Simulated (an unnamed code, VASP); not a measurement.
# TiTeSe: VASP beside the unnamed code, part 2 of 2

One calculation is typed for both programs; each brings its own data sets. How far apart do they land? Of the first pair: The structure shown is the start of the unnamed-code relaxation below; VASP solves that cell, so the two are compared at the walk's first step.

VASP 6.6.1 and the unnamed code.

So far: Set-up; the unnamed code: relaxation, RPBE; VASP: single point, RPBE, start cell, pair 1.

## (3) VASP: single point, RPBE, start cell, pair 1 (continued)

Level of this step: RPBE, no spin polarisation; plane waves and PAW (Te, Se, Ti_sv) (VASP).

Numbers of over 12 decimals in the logs are rounded to 6 here.

From OUTCAR (step 3):

```text
ion  position               nearest neighbor table
   1  0.667  0.667  0.265-   3 2.67   3 2.67   3 2.67
   2  0.000  0.000  0.374-   3 2.67   3 2.67   3 2.67
   3  0.333  0.333  0.320-   1 2.67   1 2.67   1 2.67   2 2.67   2 2.67   2 2.67

  LATTYP: Found a hexagonal cell.
 ALAT       =     3.6366622797
 C/A-ratio  =     8.3529606720

 Subroutine GETGRP returns: Found  6 space group operations
 (whereof  6 operations were pure point group operations)

The static configuration has the point symmetry C_3v.

 Found      8 irreducible k-points:

   k-points           NKPTS =      8   k-points in BZ     NKDIM =      8   number of bands    NBANDS=     18

   dimension x,y,z NGX =    24 NGY =   24 NGZ =  200
   dimension x,y,z NGXF=    48 NGYF=   48 NGZF=  400

   ENCUT  =  400.0 eV  29.40 Ry    5.42 a.u.   5.93  5.93 49.54*2*pi/ulx,y,z

   NELECT =      24.0000    total number of electrons

 k-points in reciprocal lattice and weights: Automatic mesh
   0.00000000  0.00000000  0.00000000       0.020
   0.14285714  0.00000000  0.00000000       0.122
   0.28571429  0.00000000  0.00000000       0.122
   0.42857143  0.00000000  0.00000000       0.122
   0.28571429  0.14285714  0.00000000       0.122
   0.42857143  0.14285714  0.00000000       0.245
  -0.42857143  0.14285714  0.00000000       0.122
  -0.42857143  0.28571429  0.00000000       0.122

 dipolmoment           0.000000      0.000000      0.043713 electrons x Angstroem

 average (electrostatic) potential at core
       1 -96.9364       2 -60.6873       3 -84.5791

 E-fermi :  -2.8027

 k-point     1 :       0.0000    0.0000    0.0000
  band No.  band energies     occupation
    ...
      6     -14.5572      2.00000
      7      -7.0939      2.00000
      8      -4.5104      2.00000
      9      -4.5104      2.00000
     10      -4.1225      2.00000
     11      -2.2826      0.00006
     12      -2.2826      0.00006
     13      -2.0846      0.00000
     14      -1.9152      0.00000
     15      -1.9152      0.00000
    ...

 k-point     2 :       0.1429    0.0000    0.0000
  band No.  band energies     occupation
    ...
      8      -5.2573      2.00000
      9      -4.4767      2.00000
     10      -3.7712      2.00000
     11      -3.6052      2.00000
     12      -2.9306      1.85625
     13      -2.2663      0.00004
     14      -1.4946      0.00000
     15      -1.4359      0.00000
     16      -0.0720      0.00000
     17       0.6028      0.00000
    ...

 k-point     3 :       0.2857    0.0000    0.0000
  band No.  band energies     occupation
    ...
      8      -6.1937      2.00000
      9      -5.5253      2.00000
     10      -4.5174      2.00000
     11      -3.8968      2.00000
     12      -3.4402      1.99999
     13      -2.5807      0.02332
     14      -1.3256      0.00000
     15      -1.2502      0.00000
     16      -0.1972      0.00000
     17       0.4429      0.00000
    ...

  Total        1.6482439      1.6482443      1.0296021      0.0000000     -0.0000000     -0.0000000
  in kB        7.5901806      7.5901821      4.7413282      0.0000000     -0.0000000     -0.0000000
  external PRESSURE =       6.6405636 kB  Pullay stress =       0.0000000 kB

  energy-cutoff  :      400.00
  volume of cell :      347.92
      direct lattice vectors                 reciprocal lattice vectors
     3.636662000  0.000000000  0.000000000     0.274977438 -0.158758282  0.000000000
     1.818331000  3.149442000  0.000000000     0.000000000  0.317516563  0.000000000
     0.000000000  0.000000000 30.376897000     0.000000000  0.000000000  0.032919755

 POSITION                                       TOTAL-FORCE (eV/Angst)
 -----------------------------------------------------------------------------------
      3.63666      2.09963      8.06345         0.000000     -0.000000     -1.664635
      0.00000      0.00000     11.35190        -0.000000     -0.000000     -0.985424
      1.81833      1.04981      9.70767         0.000000      0.000000      2.650059
 -----------------------------------------------------------------------------------
    total drift:                               -0.000001     -0.000002     -0.001493

  FREE ENERGIE OF THE ION-ELECTRON SYSTEM (eV)
  ---------------------------------------------------
  free  energy   TOTEN  =       -15.9381778446 eV

  energy  without entropy=      -15.9260211766  energy(sigma->0) =      -15.93209951

 vacuum level on the upper side and lower side of the slab         2.629         1.938

 total charge
# of ion       s       p       d       tot
------------------------------------------
    1        1.380   2.073   0.043   3.497
    2        1.473   2.306   0.025   3.804
    3        2.171   6.143   1.832  10.146
--------------------------------------------------
tot          5.024  10.523   1.900  17.446

[... 3 further parts left out ...]
```

## (4) Comparison

Known differences besides the potentials themselves: the unnamed code cuts the interaction across the vacuum, VASP repeats the sheet with a dipole correction (LDIPOL); the data sets hold 44 valence electrons in the unnamed code (on its default PAW (the set named soft_2) files) and 24 in VASP; the cutoff is 420 eV in the unnamed code and 400 eV in VASP; the unnamed code makes its cores anew for this functional, VASP keeps those of its PBE data sets. Total energies have different zeros and are not compared.

Forces (eV/Å; atoms numbered as in POSCAR):

| atom | unnamed code x, y, z | VASP x, y, z |
| --- | --- | --- |
| Te1 | 0.000, 0.000, -1.653 | 0.000, 0.000, -1.665 |
| Se2 | 0.000, 0.000, -0.996 | 0.000, 0.000, -0.985 |
| Ti3 | 0.000, 0.000, 2.650 | 0.000, 0.000, 2.650 |

The forces differ by 5.2 meV/Å r.m.s., which is 0.5 % of the r.m.s. force of 1.094 eV/Å (both taken over all components). Where the cell holds vacuum, a pressure given here is an average over it and none of the material.

## (5) the unnamed code: relaxation, RPBE

This run makes the geometry at which the two programs are then compared.

The structure compared here is the end of the unnamed-code relaxation.

This is the run of step 2 again, met here at its other cell.

## (6) VASP: single point, RPBE, relaxed cell, pair 2

The same cell, functional, mesh and smearing now go to VASP, with its own data sets.

File INCAR:

```
SYSTEM = TiTeSe
PREC = Accurate
ENCUT = 400
EDIFF = 1E-06
NELM = 120
ISMEAR = -1
SIGMA = 0.05
LREAL = .FALSE.
ALGO = Normal
GGA = RP
NBANDS = 18
LASPH = .TRUE.
LORBIT = 11
LWAVE = .FALSE.
LCHARG = .FALSE.
ISIF = 2
LDIPOL = .TRUE.
IDIPOL = 3
DIPOL = 0.5 0.5 0.32
LVHAR = .TRUE.
GGA_COMPAT = .FALSE.
NELMDL = -8
```

File POSCAR:

```
TiTeSe
1.0
    3.7087622968      0.0000000029      0.0000000000
    1.8543811459      3.2118823671      0.0000000000
    0.0000000000      0.0000000000     30.3768965963
Te Se Ti
1 1 1
Direct
    0.6666666667      0.6666666667      0.2635301082
    0.0000000000      0.0000000000      0.3707911840
    0.3333333334      0.3333333334      0.3244015025
```

File KPOINTS:

```
Automatic mesh
0
Gamma
7 7 1
0 0 0
```

The projector-augmented-wave data sets are Te, Se and Ti_sv (PBE family, release 64).

Command:

```console
$ mpirun -np 1 vasp_std
```

The program printed:

```text
[banner, memory and clock lines left out]
running    1 mpi-ranks, on    1 nodes
[...]
[... a notice as in an earlier step ...]

 LDA part: xc-table for (Slater+PW92), standard interpolation
 POSCAR, INCAR and KPOINTS ok, starting setup
[...]
entering main loop
       N       E                     dE             d eps       ncg     rms          rms(c)
DAV:   1     0.150205113584E+03    0.15021E+03   -0.92131E+03   360   0.806E+02
DAV:   2     0.234585210172E+01   -0.14786E+03   -0.14421E+03   392   0.219E+02
DAV:   3    -0.180133128810E+02   -0.20359E+02   -0.20297E+02   514   0.739E+01
DAV:   4    -0.190127143414E+02   -0.99940E+00   -0.99586E+00   406   0.155E+01
[...]
DAV:  28    -0.162514017905E+02   -0.13776E-05   -0.49577E-08   204   0.108E-03    0.248E-04
DAV:  29    -0.162514035388E+02   -0.17483E-05   -0.54202E-08   228   0.654E-04    0.518E-04
DAV:  30    -0.162514038298E+02   -0.29102E-06   -0.30492E-09   174   0.260E-04
   1 F= -.16251404E+02 E0= -.16246335E+02  d E =-.101375E-01
```

Parts of OUTCAR (step 6):

```text
  Total       -0.0413276     -0.0413276     -0.0492938     -0.0000000      0.0000000      0.0000000
  in kB       -0.1829864     -0.1829864     -0.2182585     -0.0000000      0.0000000      0.0000000
  external PRESSURE =      -0.1947438 kB  Pullay stress =       0.0000000 kB

 POSITION                                       TOTAL-FORCE (eV/Angst)
 -----------------------------------------------------------------------------------
      3.70876      2.14125      8.00523        -0.000000     -0.000000     -0.011499
      0.00000      0.00000     11.26349         0.000000      0.000000      0.011077
      1.85438      1.07063      9.85431        -0.000000     -0.000000      0.000422
 -----------------------------------------------------------------------------------
    total drift:                               -0.000001     -0.000000     -0.001009

  FREE ENERGIE OF THE ION-ELECTRON SYSTEM (eV)
  ---------------------------------------------------
  free  energy   TOTEN  =       -16.2514038298 eV

  energy  without entropy=      -16.2412662956  energy(sigma->0) =      -16.24633506

[... 1 part as in an earlier step ...]

[... 2 further parts left out ...]
[key lines of the parts left out:]
E-fermi :  -2.6935
```

## (7) Differences

What differs besides the data sets and the points named for the pairs above, as far as they apply: the data sets hold 44 valence electrons in the unnamed code (on its default PAW (the set named soft_2) files) and 24 in VASP. Total energies have different zeros and are not compared.

The largest component of a force difference here is 17 meV/Å. Where the cell holds vacuum, a pressure given here is an average over it and none of the material.

## (8) Outcome

```
r.m.s. force difference (single point, RPBE, start cell, pair 1)   : 0.48 % of the r.m.s. force
r.m.s. force difference (single point, RPBE, relaxed cell, pair 2) : 6.9 meV/Å
```

What this shows: The r.m.s. force difference is 6.9 meV/Å (single point, RPBE, relaxed cell, pair 2), within the 12 meV/Å picked in this series as the mark of a large difference. The data sets hold unlike numbers of valence electrons (44 in the unnamed code and 24 in VASP), so part of the differences may come from the potentials. Such differences can come from data sets, numerical settings and the points named under the comparisons, not from the functional's error against experiment.

[Lines on the potential files, build, host, timing and source positions are cut from VASP's logs without a mark.]

[Logs are printed without paths, hosts, clocks, repeated set-up lines and the standing remarks that a program may print on its own settings, such as how far it seeks lower states.]

[Hosts, paths, dates, database ids (printed as entryN), source tags and the programs' standing remarks are cut or masked in the printed files.]

[VASP runs that did not converge can be left out without a line of their own.]
